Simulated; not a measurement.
**SiRh2: a form to analyse**

A model phase of SiRh2 is tetragonal.

Simulated powder pattern, Ag Kα, λ = 0.560885 Å (kinematic, ideal powder, no thermal factors, no anomalous dispersion; the 18 strongest lines at most, above 1 %, up to 2θ = 30°):

| 2θ (°) | I/Imax (%) |
|---|---|
| 5.46 | 9.1 |
| 10.15 | 17 |
| 10.93 | 5.1 |
| 13.28 | 100 |
| 13.89 | 31 |
| 16.33 | 41 |
| 16.43 | 17 |
| 17.14 | 46 |
| 18.54 | 9.0 |
| 19.96 | 5.4 |
| 22.13 | 16 |
| 23.83 | 23 |
| 24.34 | 16 |
| 25.15 | 16 |
| 25.36 | 6.9 |
| 27.82 | 22 |
| 29.45 | 13 |
| 29.50 | 11 |

Question: Index the lines and give the lattice centring and cell parameters.

Answer: Centring P, a = b = 3.7631 Å, c = 5.8897 Å, α = β = γ = 90.00°. Lines: 5.46° (001), 10.15° (101), 10.93° (002), 13.28° (111), 13.89° (102), 16.33° (112), 16.43° (003), 17.14° (200), 18.54° (103), 19.96° (211), 22.13° (212), 23.83° (203), 24.34° (220), 25.15° (114), 25.36° (213), 27.82° (311), 29.45° (312), 29.50° (223). The structure behind the pattern has space group P4/nmm, origin choice 1 (No. 129); the lines alone need not fix it.

The structure was relaxed: r2SCAN, not spin-polarised, no dispersion term. These elements were put into this structure type; it need not be a real phase. Analysis: spglib and pymatgen, 0.01 Å.
